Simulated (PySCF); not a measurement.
Gas-phase reaction: TaF5 + 2 N2O ⇌ TaOF3 + 2 N2 + F2O

Computed with PySCF and rigid-rotor harmonic-oscillator thermochemistry at 1 bar. † marks an energy on the PBE0/def2-TZVP geometry and frequencies. CCSD(T) freezes the core. All species are closed-shell singlets. B3LYP is the form with VWN-RPA correlation. Ta: scalar-relativistic def2 core potential, no spin-orbit coupling. TaOF3: computed as isolated molecules; such fragments, hydroxides, amides, oligomers or adducts are transient or little studied in the gas. CCSD(T) isn't extrapolated to the basis-set limit. Warning, large T1 diagnostic: TaOF3 (CCSD(T)/def2-SVP†).

B3LYP/def2-TZVP† gives ΔH°(298 K) = 353 kJ.

Task: What do LDA/def2-TZVP†, CCSD(T)/def2-SVP†, PBE0/def2-QZVP† give?

Result: LDA/def2-TZVP†: 508 kJ; CCSD(T)/def2-SVP†: 334 kJ; PBE0/def2-QZVP†: 396 kJ. For scale, ΔH°(298 K) is 353 kJ at this level, 319 kJ at ωB97M-V/def2-TZVP†, and runs from 260 to 1057 kJ over the 18 levels computed.
